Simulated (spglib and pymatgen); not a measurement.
Yb(CoGe)₂: tetragonal, a = 3.9521 Å, b = 3.9521 Å, c = 10.2639 Å, α = 90.00°, β = 90.00°, γ = 90.00°.

Task: Give the spacings of the planes (3 -1 0) and (3 -2 3) and the angle between them.

Result: d(3 -1 0) = 1.250 Å, d(3 -2 3) = 1.044 Å, angle between normals 23.3°; both lie in the zone [-1 -3 -1].

Task: Compute d for (010) and (2 1 -2) and their interplanar angle.

Result: d(010) = 3.952 Å, d(2 1 -2) = 1.671 Å, angle between normals 65.0°; both lie in the zone [-1 0 -1].

Task: Give the spacings of the planes (-2 0 3) and (2 -1 0) and the angle between them.

Result: d(-2 0 3) = 1.711 Å, d(2 -1 0) = 1.767 Å, angle between normals 140.8°; both lie in the zone [362].

Structure: Materials Project mp-568902, relaxed with DFT. Analysis: spglib and pymatgen, 0.01 Å.
